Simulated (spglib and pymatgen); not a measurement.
Tl2Se3 in C2/c

```cif
data_Se12Tl8
_chemical_formula_sum 'Tl8 Se12'
_space_group_name_H-M_alt 'C2/c'
_space_group_IT_number 15
_space_group_name_Hall '-C 2yc'
_cell_length_a 12.77589
_cell_length_b 6.37323
_cell_length_c 7.59992
_cell_angle_alpha 90.000
_cell_angle_beta 111.542
_cell_angle_gamma 90.000
loop_
_space_group_symop_operation_xyz
  'x, y, z'
  '-x, -y, -z'
  '-x, y, -z+1/2'
  'x, -y, z+1/2'
  'x+1/2, y+1/2, z'
  '-x+1/2, -y+1/2, -z'
  '-x+1/2, y+1/2, -z+1/2'
  'x+1/2, -y+1/2, z+1/2'
loop_
_atom_site_label
_atom_site_type_symbol
_atom_site_symmetry_multiplicity
_atom_site_Wyckoff_symbol
_atom_site_fract_x
_atom_site_fract_y
_atom_site_fract_z
_atom_site_occupancy
Tl1 Tl 8 f 0.38889 0.17906 0.02477 1
Se1 Se 4 e 0.00000 0.15343 0.25000 1
Se2 Se 8 f 0.18665 0.16720 0.56051 1
```

Task: Decompose the zone-centre vibrations into irreducible representations and say which are IR or Raman active.

Result: Point group 2/m, 10 atoms in the primitive cell, 30 modes. Γ = 7Ag + 8Bg + 7Au + 8Bu. Acoustic: Au + 2Bu. IR active: 6Au + 6Bu. Raman active: 7Ag + 8Bg. Silent: none. (Labels as in phonopy's character tables, standard setting.)

Structure: Materials Project mp-1080677, relaxed with DFT. (spglib and pymatgen; tolerance 0.01 Å.)
